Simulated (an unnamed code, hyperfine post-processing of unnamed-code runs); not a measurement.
# Li2NiP2O7: isotropic lines and sites in a paramagnetic 31P spectrum

Calculated values: DFT, PBEsol+U, plane-wave PAW, default files (PAW set soft_2), collinear spin, scalar-relativistic (unnamed code), contact and point-dipole shifts scaled to 330 K with Θ = 0 K (a pure Curie law); spin-only moments, above the ordering temperature.

```cif
data_structure
_symmetry_space_group_name_H-M 'P 1'
_symmetry_Int_Tables_number 1
_cell_length_a 5.2182
_cell_length_b 6.5481
_cell_length_c 8.7020
_cell_angle_alpha 111.112
_cell_angle_beta 97.342
_cell_angle_gamma 104.530
_cell_volume 260.56
loop_
_atom_site_label
_atom_site_type_symbol
_atom_site_fract_x
_atom_site_fract_y
_atom_site_fract_z
_atom_site_occupancy
Ni1 Ni 0.90665 0.40009 0.63084 1
Ni2 Ni 0.09335 0.59991 0.36916 1
P3 P 0.75889 0.85039 0.62296 1
P4 P 0.41009 0.32555 0.11998 1
P5 P 0.58991 0.67445 0.88002 1
P6 P 0.24111 0.14961 0.37704 1
O7 O 0.91719 0.10520 0.67202 1
O8 O 0.94697 0.69822 0.58706 1
O9 O 0.69741 0.48447 0.21967 1
O10 O 0.80460 0.54478 0.86554 1
O11 O 0.59105 0.81396 0.06128 1
O12 O 0.49710 0.23830 0.51709 1
O13 O 0.31312 0.13756 0.19909 1
O14 O 0.68688 0.86244 0.80091 1
O15 O 0.50290 0.76170 0.48291 1
O16 O 0.40895 0.18604 0.93872 1
O17 O 0.19540 0.45522 0.13446 1
O18 O 0.30259 0.51553 0.78033 1
O19 O 0.05303 0.30178 0.41294 1
O20 O 0.08281 0.89480 0.32798 1
Li21 Li 0.81318 0.28765 0.95877 1
Li22 Li 0.69047 0.79997 0.27387 1
Li23 Li 0.30953 0.20003 0.72613 1
Li24 Li 0.18682 0.71235 0.04123 1
```

31P MAS at 11.7 T (201.8 MHz), 30 kHz, 330 K; contact and dipolar shift alone, no orbital or quadrupolar part; lines under 1.5 % of the strongest are left out. Lines of the NMR spectrum (strongest = 100):

| position (ppm) | intensity |
| --- | --- |
| 2857.4 | 6.9 |
| 3006.1 | 19 |
| 3154.7 | 100 |
| 3303.3 | 29 |
| 3452.0 | 2.7 |
| 6086.4 | 2.0 |
| 6235.1 | 9.4 |
| 6383.7 | 36 |
| 6532.3 | 64 |
| 6681.0 | 34 |
| 6829.6 | 10 |
| 6978.2 | 2.2 |

Q: Find the isotropic shifts among the lines and assign them to the P sites.

Sidebands are spaced by 149 ppm (the spinning rate over the resonance of 201.8 MHz). An isotropic line need not be the tallest: it is the area-weighted centre of its own family of sidebands, and the one that stays put when the rate is changed. Isotropic shifts: 6532 ppm for atom 3 and the 1 atom equivalent to it (4 Ni through links of 125° (2), 144° (1) and 156° (1)), reduced anisotropy 327 ppm; 3155 ppm for atom 4 and the 1 atom equivalent to it (2 Ni through links of 120° (1) and 160° (1)), reduced anisotropy -255 ppm. The families' total areas stand as 1:1; where areas are equal the match rests on the calculation.

Wall times in the study that this comes from, which may hold more runs than are used here (unnamed code, Li2NiP2O7, 24 atoms), all on 4 threads of Arm Neoverse V1, shared host:

| run | level | k-mesh | cutoff | runs | wall time |
| --- | --- | --- | --- | --- | --- |
| relaxation of atoms and fields at the nuclei | PBEsol+U, spin-polarised | 4×4×3 | 420 eV | 1 | 3.8 min |
| SCF and fields at the nuclei | PBEsol+U, spin-polarised | 5×4×3 | 420 eV | 3 | 69 s to 1.8 min each |
| SCF and fields at the nuclei | r2SCAN+U, spin-polarised | 5×4×3 | 500 eV | 1 | 2.1 min |
| SCF and fields at the nuclei (altered settings) | PBEsol+U, spin-polarised | 5×4×3 | 420 eV | 1 | 99 s |

[Logs are printed without paths, hosts, clocks, repeated set-up lines and the standing remarks that a program may print on its own settings, such as how far it seeks lower states.]

[Hosts, paths, dates, database ids (printed as entryN), source tags and the programs' standing remarks are cut or masked in the printed files.]
